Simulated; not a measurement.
A self-consistent single point of Li₂O (P1, 3 atoms in the cell) with the unnamed code.

Method of the run: PBEsol, default PAW files made with PBE (plane waves; the unnamed code).

```yaml
crystal:
  lattice:
    - [0.00000, 2.32686, 2.32686]
    - [2.32686, 0.00000, 2.32686]
    - [2.32686, 2.32686, 0.00000]
  atoms:
    - { symbol: Li, position: [0.75771, 0.75732, 0.74085] }
    - { symbol: Li, position: [0.25494, 0.21726, 0.24835] }
    - { symbol: O, position: [0.98735, 0.02543, 0.01080] }
```

Reference input (self-consistent single point, DFT, HSE06, plane waves, default PAW files made with PBE): basis.ecutwfc = 420 eV; kpoints.mp_grid.grid = 6 6 6; hamiltonian.xc = hse06; hamiltonian.pseudopotentials = {kind: paw} (the program's default PAW files); scf.occupations.method = fermi_dirac; scf.occupations.width = 0.01 eV. This run's input differs from it in these lines:

Input for the unnamed code:
```diff
@@ -14,3 +14,3 @@
 hamiltonian:
-  xc: hse06
+  xc: pbesol
   pseudopotentials: { kind: paw }
```

Log, with long lists cut:

```
SCF iter   1: F=—  HF=-969.811678 eV  |F-HF|=—  |Δ(HF+E_count)|=         —  Δρ=1.27e-2  dr2=3.51e-2  ethr=1.77e-3  ⟨swp⟩=5.9  Hψ=6398  notcnv=0
all-band conjugate gradients solve this SCF's bands
preconditioner: auto → none
SCF iter   2: F=—  HF=-969.801960 eV  |F-HF|=—  |Δ(HF+E_count)|=   9.72e-3  Δρ=4.05e-3  dr2=4.26e-3  ethr=2.92e-4  ⟨swp⟩=2.0  Hψ=2422  notcnv=0
SCF iter   3: F=—  HF=-969.800844 eV  |F-HF|=—  |Δ(HF+E_count)|=   1.12e-3  Δρ=5.86e-4  dr2=3.07e-5  ethr=3.55e-5  ⟨swp⟩=2.6  Hψ=1920  notcnv=0
SCF iter   4: F=—  HF=-969.800846 eV  |F-HF|=—  |Δ(HF+E_count)|=   2.13e-6  Δρ=1.78e-4  dr2=6.19e-6  ethr=2.56e-7  ⟨swp⟩=2.1  Hψ=1490  notcnv=0
iter 5 did not close the SCF: its close was put off for the readings that it lacked (scf_convergence_deferred on its scf_iter line)
SCF iter   5: F=-969.800844 eV  HF=-969.800844 eV  |F-HF|=3.76e-8  |Δ(HF+E_count)|=   1.60e-6  Δρ=1.58e-5  dr2=5.24e-8  ethr=5.16e-8  ⟨swp⟩=2.2  Hψ=1464  notcnv=0
SCF iter   6: F=-969.800844 eV  HF=-969.800844 eV  |F-HF|=2.82e-10  |Δ(HF+E_count)|=   9.30e-9  Δρ=1.95e-6  dr2=7.01e-10  ethr=4.36e-10  ⟨swp⟩=1.8  Hψ=3328  notcnv=0
SCF 1 converged in 6 iterations: F = -969.800844 eV  dr2 = 7.01e-10
Free energy (F): -969.800844 eV
Internal energy: -969.800844 eV  (E = F + TS)
E sigma→0 (E₀):  -969.800844 eV
Fermi energy:    5.084549 eV
--- Forces (eV/Å), atoms counted from 1 ---
  atom   1  Li     0.03465974     0.02153140    -0.22782877
  atom   2  Li     0.53229890     0.08710337     0.43864671
  atom   3  O     -0.56697147    -0.10863836    -0.21082218
--- Stress (GPa, compression-positive) ---
       -2.870180      -0.037992       0.417567
       -0.038025      -2.558534       0.045335
        0.417555       0.045340      -2.219049
  P = ⅓ Tr σ = -2.5493 GPa (-25.493 kbar)
  The stress holds the Pulay correction. Without it, at fixed plane waves, as pw.x and ABINIT print it: P = -3.0748 GPa
```

The run converged in 6 iterations. Against the reference run the pressure goes from -3.37 to -2.55 GPa, the largest force moves little (0.698 to 0.695 eV/Å) and the gap on the mesh goes from 6.397 to 4.676 eV. The full log also holds: “iter 5 did not close the SCF: its close was put off for the readings that it lacked (scf_convergence_deferred on its scf_iter line)”.

The starting cell comes from a database of computed structures (which also holds hypothetical and non-ambient phases and stackings), without a prior relaxation at this level. Its atoms were displaced at random from the sites of space group no. 225. The unnamed code's pressure includes its estimate of the finite-basis (Pulay) stress. Without the estimate this run gives -3.07 GPa.
